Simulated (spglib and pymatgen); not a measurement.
Film: KNbF6, P-4c2 (No. 116), a = b = 5.3531 Å, c = 10.0604 Å, α = β = γ = 90.00°.

Substrate: Cu, Fm-3m (No. 225), a = b = c = 3.5774 Å, α = β = γ = 90.00°; face (001).

Question: How well do low-index faces of KNbF6 match Cu (001)? Give a small common cell within about 3 % in length and 1 % in angle.

Answer: One answer among several that fit: lattice matching after Zur and McGill, cells up to 250 Å², about 3 % in length and 1 % in angle, strain as put on the film; geometry alone, chemistry at the interface ignored.

```csv
film face,film meshes,substrate meshes,area (Å²),side 1 (Å),side 2 (Å),angle (°),strain 1 (%),strain 2 (%)
(001),2,9,57.6,7.59,7.59,90.0,+0.2,+0.2
(100),4,33,211.2,10.73,20.39,74.7,+0.2,-2.0
(110),1,12,76.8,7.59,10.12,90.0,+0.2,+0.6
(101),4,39,249.6,10.73,23.86,77.0,+0.2,+1.9
```

Cu: Coordinates from mp-30 of the Materials Project (computed, not measured).

The structure is the DFT-relaxed one (GGA, GGA+U or r2SCAN) of Materials Project entry mp-1188228. Worked out with spglib and pymatgen to 0.01 Å.
